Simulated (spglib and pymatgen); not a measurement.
NbCo3 structure problem

```
CELL_PARAMETERS angstrom
      3.61448     0.00000     0.00000
      0.00000     3.61448     0.00000
      0.00000     0.00000     3.61448
ATOMIC_POSITIONS crystal
  Nb 0.00000 0.00000 0.00000
  Co 0.50000 0.50000 0.00000
  Co 0.00000 0.50000 0.50000
  Co 0.50000 0.00000 0.50000
```

Task: Compute the reciprocal basis b1, b2, b3 (a_i·b_j = 2π δ_ij).

Result: rows in 1/Å:
```
1.7383  0.0000  0.0000
0.0000  1.7383  0.0000
0.0000  0.0000  1.7383
```

Zone volume 5.253 Å⁻³.

Task: How many irreducible k-points remain of a Γ-centred 9×9×9 mesh, with time reversal?

Result: 35 of 729.

Structure: Materials Project mp-1018021, relaxed with DFT. By spglib and pymatgen, symprec 0.01 Å.
